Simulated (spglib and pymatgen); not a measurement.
The cell below is in an arbitrary setting: basis, origin, orientation and order of atoms are not standard.

```
CELL_PARAMETERS angstrom
     -2.01042    -1.16072    16.10907
      2.01042     1.16072     8.05453
     -4.02084     0.00000     0.00000
ATOMIC_POSITIONS crystal
  Cs 0.11143 0.72825 0.98120
  S  0.33774 0.95456 0.98120
  S  0.88512 0.50194 0.98120
  Tm 0.61143 0.22825 0.98120
```

### Question
Find the space group, the conventional cell and the occupied Wyckoff positions.

### Answer
Trigonal, point group -3m, Pearson symbol hR4; the primitive cell holds 4 atoms. Sites, in one of the equivalent choices of origin:

Space group R-3m, hexagonal axes (No. 166); a = b = 4.0208 Å, c = 24.1636 Å, α = β = 90.00°, γ = 120.00°

```csv
atom,site,symmetry,x,y,z
Cs,3a,-3m,0.0000,0.0000,0.0000
Tm,3b,-3m,0.0000,0.0000,0.5000
S,6c,3m,0.0000,0.0000,0.2263
```

Structure: Materials Project mp-9089, relaxed with DFT. Worked out with spglib and pymatgen to 0.01 Å.
